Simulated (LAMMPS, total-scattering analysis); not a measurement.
# From input file to S(Q): (Cs0.13,Rb0.49,K0.38)Cl

Aim: a model of (Cs0.13,Rb0.49,K0.38)Cl on cooling, with the X-ray and neutron patterns it would give.

Method: classical molecular dynamics (LAMMPS) with the embedded-ion method for alkali halides (Zhou, file ffield.eim of the LAMMPS distribution). Composition: Cs 6.3, Rb 24.7, K 19.0, Cl 50.0 atom %; 1000 atoms.

## The run

The step of 2 fs has to resolve the fastest vibration, that of the lightest atoms and stiffest bonds. The random start is relaxed with capped moves and melted at fixed volume, so that it is forgotten as far as a few ps allow. The hottest part of the cooling also runs at fixed volume, because an open network can foam at zero pressure; below that the barostat finds the density.

in.lmp:

```
# melt and quench of (Cs0.13,Rb0.49,K0.38)Cl
units metal
atom_style charge
boundary p p p
region box block 0 34.4452 0 34.4452 0 34.4452
create_box 4 box
mass 1 132.9055   # Cs
mass 2 85.4678   # Rb
mass 3 39.0983   # K
mass 4 35.4500   # Cl
create_atoms 1 random 63 3846 NULL overlap 2.2 maxtry 2000
create_atoms 2 random 247 3853 NULL overlap 2.2 maxtry 2000
create_atoms 3 random 190 3860 NULL overlap 2.2 maxtry 2000
create_atoms 4 random 500 3867 NULL overlap 2.2 maxtry 2000
set type 1 charge 1
set type 2 charge 1
set type 3 charge 1
set type 4 charge -1
pair_style eim
pair_coeff * * Cs Rb K Cl ffield.eim Cs Rb K Cl
neigh_modify delay 0 every 1 check yes
thermo_style custom step time temp pe press density
thermo_modify norm yes
timestep 0.002
thermo 100
minimize 1e-4 1e-4 200 2000
reset_timestep 0
velocity all create 1800 3847 mom yes dist gaussian
fix lim all nve/limit 0.05
fix lan all langevin 1800 1800 0.2 3848 zero yes
thermo 500
run 1000 post no
unfix lim
unfix lan
thermo 1333
fix md all nvt temp 1800 1800 0.2
run 4000 post no
unfix md
thermo 500
fix md all nvt temp 1800 1700 0.2
run 1000 post no
unfix md
thermo 100
fix md all npt temp 1700 1600 0.2 iso 0 0 2
run 500 post no
unfix md
thermo 1250
fix md all npt temp 1600 1600 0.2 iso 0 0 2
run 2500 post no
unfix md
print "== production at 1600 K"
dump d all custom 200 s0.traj id type xu yu zu
dump_modify d sort id format float %.3f
thermo 100
fix md all npt temp 1600 1600 0.2 iso 0 0 2
run 4000 post no
unfix md
undump d
[... 1 more blocks of the same form, at 1200 K ...]
thermo 200
fix md all npt temp 1200 1000 0.2 iso 0 0 2
run 1000 post no
unfix md
thermo 1250
fix md all npt temp 1000 1000 0.2 iso 0 0 2
run 2500 post no
unfix md
print "== production at 1000 K"
dump d all custom 200 s2.traj id type xu yu zu
dump_modify d sort id format float %.3f
thermo 100
fix md all npt temp 1000 1000 0.2 iso 0 0 2
run 4000 post no
unfix md
undump d
```

```console
$ lmp -in in.lmp -log none -nocite
```

```text
[a thinned log: between the lines shown up to 5 are left out unmarked, longer gaps are marked]
LAMMPS (22 Jul 2025 - Update 4)
Created orthogonal box = (0 0 0) to (34.4452 34.4452 34.4452)
Created 63 atoms
Created 247 atoms
Created 190 atoms
Created 500 atoms
   Step          Time           Temp          PotEng         Press         Density
         0   0              0              16.23382       3071606.2      2.2200157
       100   0.2            0             -2.2613662      3405.2111      2.2200157
       200   0.4            0             -2.4763807     -20055.198      2.2200157
Loop time of 1.17439 s on 1 MPI rank(s) for 200 steps with 1000 atoms
Minimization stats:
  Stopping criterion = max iterations
  Energy initial, next-to-last, final =
  Iterations, force evaluations = 200 212
[... 7 lines left out ...]
      1333   2.666          1712.0106     -2.3468728     -10236.12       2.2200157
[... 7 lines left out ...]
      6000   12             1633.754      -2.4262477     -24464.41       2.2200157
[... 7 lines left out ...]
      6500   13             1659.5267     -2.5244929      1957.2136      2.3715791
[... 7 lines left out ...]
== production at 1600 K (one thermo line in eight is kept)
[... 15 lines left out ...]
     15000   30             1257.8669     -2.6390642     -2045.6871      2.4419448
[... 6 lines left out ...]
== production at 1200 K (one thermo line in eight is kept)
   Step          Time           Temp          PotEng         Press         Density
[... 7 lines left out ...]
   Step          Time           Temp          PotEng         Press         Density
[... 11 lines left out ...]
     25000   50             989.96951     -2.6705144      1947.7111      2.4649465
Loop time of 11.5924 s on 1 MPI rank(s) for 2500 steps with 1000 atoms
== production at 1000 K (one thermo line in eight is kept)
   Step          Time           Temp          PotEng         Press         Density
     25000   50             989.96951     -2.6705144      1947.7111      2.4649465
     25800   51.6           997.32618     -2.6730191     -66.484201      2.4659526
     26600   53.2           1015.1297     -2.6689623      2074.3293      2.4658209
     27400   54.8           996.00243     -2.6795277      990.84677      2.4683998
     28200   56.4           992.5311      -2.6723654     -2028.7795      2.461827
     29000   58             985.61377     -2.6735162     -527.16483      2.4546157
Loop time of 18.4347 s on 1 MPI rank(s) for 4000 steps with 1000 atoms
```

Time and hardware: 2.5 min on 1 thread of Arm Neoverse V1, on a shared host, peak memory 0.1 GiB.

## Analysis

S(Q) is the Faber–Ziman total, Σ ci cj fi fj (Sij − 1)/⟨f⟩² + 1. Below 4 Å⁻¹ the partials are summed on the cell's own reciprocal vectors (from 0.19 Å⁻¹) and folded with a Gaussian of σ = 0.07 Å⁻¹; above it they are transforms of g(r) out to 16.0 Å, tapered over the last 40 %. X-rays take neutral-atom form factors, neutrons coherent lengths (Cs 5.42, Rb 7.08, K 3.67, Cl 9.5792 fm). G(r) = 4πrρ₀[g(r) − 1] carries the resolution of a Lorch-windowed transform up to 22 Å⁻¹. The patterns are simulated, not measured. The embedded-ion model was fitted to crystals and melts far too high, so its liquids freeze or slow down where the real salt flows. Each stop is averaged over 20 or 21 frames.

| T (K) | state | density (g/cm³) | first clear X-ray maximum (Å⁻¹) | its height (X-ray) | first clear neutron maximum (Å⁻¹) | its height (neutron) | K–Cl (Å) | Cl around K | Rb–Cl (Å) | held | D over the elements, rough (10⁻⁹ m²/s) |
| --- | --- | --- | --- | --- | --- | --- | --- | --- | --- | --- | --- |
| 1600 | viscous | 2.405 | 1.97 | 1.72 | 1.96 | 1.67 | 3.10 | 5.67 | 3.26 | pressure | 0.085 to 0.099 |
| 1200 | rigid | 2.447 | 2.01 | 1.66 | 1.99 | 1.63 | 3.10 | 5.67 | 3.26 | pressure | - |
| 1000 | rigid | 2.464 | 2.03 | 1.56 | 1.97 | 1.59 | 3.11 | 5.64 | 3.25 | pressure | - |

X-ray S(Q):

```tsv
Q (Å⁻¹)	1600 K	1200 K	1000 K
0.8	-0.10	-0.10	-0.10
1.1	-0.05	-0.05	-0.06
1.4	0.20	0.19	0.18
1.7	0.92	0.91	0.95
2.0	1.69	1.66	1.55
2.3	1.05	1.05	1.00
2.6	0.98	0.93	1.09
2.9	0.94	0.92	0.98
3.2	1.06	1.05	1.10
3.5	0.76	0.66	0.67
3.8	0.87	0.86	0.87
4.1	1.20	1.23	1.21
4.4	1.17	1.18	1.21
4.7	1.05	1.06	1.07
5.0	0.90	0.90	0.89
5.3	0.85	0.82	0.80
5.6	0.93	0.92	0.91
5.9	1.09	1.11	1.12
6.2	1.12	1.14	1.15
6.5	1.03	1.03	1.03
6.8	0.96	0.95	0.95
7.1	0.93	0.92	0.92
7.4	0.95	0.93	0.92
7.7	1.02	1.03	1.03
8.0	1.07	1.08	1.08
8.3	1.03	1.04	1.04
8.6	0.99	0.99	0.99
8.9	0.97	0.96	0.96
```

At 1000 K the maxima of S(Q), Q in Å⁻¹ (height), are X-ray: 2.03 (1.56), 2.57 (1.09), 3.17 (1.10), 4.22 (1.26); neutron: 1.97 (1.59), 2.57 (1.20), 3.19 (1.04), 4.23 (1.31). Its shells:

```csv
pair,first peak (Å),g there,first minimum (Å),g there,neighbours,X-ray weight (f = Z),neutron weight
K–Cl,3.11,9.2,4.38,0.19,"5.6 Cl per K, 2.1 K per Cl",0.10,0.12
Rb–Cl,3.25,10.0,4.22,0.16,"5.9 Cl per Rb, 2.9 Rb per Cl",0.25,0.29
Cs–Cl,3.44,7.0,4.68,0.23,"6.7 Cl per Cs, 0.8 Cs per Cl",0.10,0.06
Cs–Cs,4.09,3.0,5.36,0.55,1.0,0.02,0.00
Cs–K,4.11,2.8,5.82,0.38,"3.9 K per Cs, 1.3 Cs per K",0.04,0.01
Cs–Rb,4.32,3.3,5.84,0.48,"5.7 Rb per Cs, 1.5 Cs per Rb",0.10,0.02
K–K,4.35,2.6,5.36,0.66,3.7,0.02,0.01
Rb–K,4.35,2.8,5.70,0.59,"4.1 K per Rb, 5.4 Rb per K",0.11,0.04
Cl–Cl,4.57,2.3,5.76,0.57,11.1,0.12,0.40
Rb–Rb,4.73,2.6,5.80,0.63,5.5,0.14,0.05
```

Bonded neighbours (only these pairs count: cutoffs Cs–Cl 4.68 Å, Rb–Cl 4.22 Å, K–Cl 4.38 Å): Cs: 5 5.2 %, 6 43 %, 7 34 %, 8 15 %, 9 2.0 %; Rb: 4 0.9 %, 5 22 %, 6 67 %, 7 10 %; K: 4 3.6 %, 5 36 %, 6 55 %, 7 5.0 %; Cl: 4 1.9 %, 5 24 %, 6 60 %, 7 14 %, 8 0.7 %. Cl–Cs–Cl peak at 88°, Cl–Rb–Cl peak at 86° and Cl–K–Cl peak at 88°. These counts come from 4 frames.

The tapered transform alone would put 1.78 at the X-ray maximum of 2.03 Å⁻¹, where the reciprocal vectors give 1.56; the direct sum is the noisier, the transform the smoother.

**Reading.** From 1600 to 1000 K the sample goes from a slowly flowing liquid to rigid on the time of the run, and the density goes from 2.405 to 2.464 g/cm³. The first K–Cl shell holds 5.6 Cl at 3.11 Å. The first Rb–Cl shell holds 5.9 Cl at 3.25 Å. Anions around each cation, with the position of the first peak: Cs 6.7 (Cs–Cl 3.44 Å, to 4.68 Å), Rb 5.9 (Rb–Cl 3.25 Å, to 4.22 Å) and K 5.6 (K–Cl 3.11 Å, to 4.38 Å). The weights that differ most between the probes (X-ray, neutron): Cl–Cl 0.12 and 0.40, Rb–Rb 0.14 and 0.05 and Cs–Rb 0.10 and 0.02. That the sample is rigid at 1000 K speaks of this model, density and window of 8.4 ps; the real substance may well flow.

[Logs are printed without paths, hosts, clocks, repeated set-up lines and the standing remarks that a program may print on its own settings, such as how far it seeks lower states.]
